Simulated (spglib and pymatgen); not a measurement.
Space group P-3m1 (No. 164); a = b = 4.505 Å, c = 11.810 Å, α = β = 90.00°, γ = 120.00°

```json
[
 {"atom": "La", "site": "2d", "symmetry": "3m.", "x": "0.3333", "y": "0.6667", "z": "0.3585"},
 {"atom": "Ge", "site": "1b", "symmetry": "-3m.", "x": "0.0000", "y": "0.0000", "z": "0.5000"},
 {"atom": "I", "site": "2d", "symmetry": "3m.", "x": "0.6667", "y": "0.3333", "z": "0.1841"}
]
```

Problem. How many optical modes are there at Γ, of which symmetry, and which show in IR and Raman spectra?

Solution. Point group -3m, 5 atoms in the primitive cell, 15 modes. Γ = 2A1g + 2Eg + 3A2u + 3Eu. Acoustic: A2u + Eu. IR active: 2A2u + 2Eu. Raman active: 2A1g + 2Eg. Silent: none. (Labels as in phonopy's character tables, standard setting.)

Problem. Which tensor components does the point group allow?

Solution. 
```
Quantity                                                                                               Value
------------------------  ----------------------------------------------------------------------------------
Point group                                                                                              -3m
Centre of inversion                                                                                      yes
Chiral (Sohncke) group                                                                                    no
Spontaneous polarisation                                                                           forbidden
Dielectric tensor                                                      2 independent; non-zero ε11, ε22, ε33
Piezoelectric tensor                                                                                all zero
Elastic tensor            6 independent; non-zero C11, C12, C13, C14, C22, C23, C24, C33, C44, C55, C56, C66
```

(Cartesian frame: a along x, b in the xy plane; Voigt indices.)

The structure is the DFT-relaxed one (GGA, GGA+U or r2SCAN) of Materials Project entry mp-570597. Analysis: spglib and pymatgen, 0.01 Å.
